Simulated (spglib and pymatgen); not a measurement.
Simulated powder pattern, Cu Kα, λ = 1.54184 Å (kinematic, ideal powder, no thermal factors, no anomalous dispersion; the 14 strongest lines at most, above 1 %, up to 2θ = 90°):

```csv
2θ (°),I/Imax (%)
16.42,87
16.44,86
16.51,87
28.61,75
28.73,73
28.77,72
29.09,64
29.13,100
29.23,62
41.21,46
41.31,74
41.59,45
48.91,38
51.02,42
```

To which candidate does the pattern belong?
A) Na2NbF6, P4₂/mnm (No. 136), a = b = 4.9887 Å, c = 10.2595 Å, α = β = γ = 90.00°
B) NaEu2Cl6, P3 (No. 143), a = b = 13.0177 Å, c = 4.4468 Å, α = β = 90.00°, γ = 120.00°
C) NaEuF4, P1 (No. 1), a = 6.2393 Å, b = 7.2157 Å, c = 7.2566 Å, α = 95.83°, β = 115.41°, γ = 115.43°
D) NaCoF3, Pnma (No. 62), a = 5.5746 Å, b = 7.7045 Å, c = 5.3691 Å, α = β = γ = 90.00°

C, NaEuF4, P1 (No. 1), a = 6.2393 Å, b = 7.2157 Å, c = 7.2566 Å, α = 95.83°, β = 115.41°, γ = 115.43°

Other candidates: NaEu2Cl6, DFT-relaxed, Materials Project mp-676909; Na2NbF6, DFT-relaxed, Materials Project mp-9753; NaCoF3, DFT-relaxed, Materials Project mp-21404.

Coordinates from mp-1221406 of the Materials Project (computed, not measured). Analysis: spglib and pymatgen, 0.01 Å.
